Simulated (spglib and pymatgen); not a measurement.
```yaml
crystal:
  lattice:
    - [2.23286, -13.25854, 0.00000]
    - [2.23286, 13.25854, 0.00000]
    - [0.00000, 0.00000, 7.24214]
  atoms:
    - { symbol: Tb, position: [0.17170, 0.82830, 0.75570] }
    - { symbol: Tb, position: [0.82830, 0.17170, 0.25570] }
    - { symbol: Tb, position: [0.47650, 0.52350, 0.73440] }
    - { symbol: Tb, position: [0.52350, 0.47650, 0.23440] }
    - { symbol: Sn, position: [0.87970, 0.12030, 0.73430] }
    - { symbol: Sn, position: [0.12030, 0.87970, 0.23430] }
    - { symbol: Sn, position: [0.70540, 0.29460, 0.05040] }
    - { symbol: Sn, position: [0.29460, 0.70540, 0.55040] }
    - { symbol: Sn, position: [0.59690, 0.40310, 0.60960] }
    - { symbol: Sn, position: [0.40310, 0.59690, 0.10960] }
    - { symbol: Sn, position: [0.95240, 0.04760, 0.40190] }
    - { symbol: Sn, position: [0.04760, 0.95240, 0.90190] }
    - { symbol: Sn, position: [0.29000, 0.71000, 0.97640] }
    - { symbol: Sn, position: [0.71000, 0.29000, 0.47640] }
    - { symbol: Rh, position: [0.05010, 0.94990, 0.51840] }
    - { symbol: Rh, position: [0.94990, 0.05010, 0.01840] }
    - { symbol: Rh, position: [0.77670, 0.22330, 0.76560] }
    - { symbol: Rh, position: [0.22330, 0.77670, 0.26560] }
    - { symbol: Rh, position: [0.39360, 0.60640, 0.48130] }
    - { symbol: Rh, position: [0.60640, 0.39360, 0.98130] }
```

Give the reciprocal lattice vectors (with 2π) and the volume of the Brillouin zone.

rows in 1/Å:
```
 1.4070  -0.2369   0.0000
 1.4070   0.2369   0.0000
 0.0000   0.0000   0.8676
```

Zone volume 0.5785 Å⁻³.

Reduce the Γ-centred 6×6×4 Monkhorst–Pack mesh by symmetry and time reversal: how many points are left?

39 of 144.

Structure: Materials Project mp-1189471, relaxed with DFT. Analysis: spglib and pymatgen, 0.01 Å.
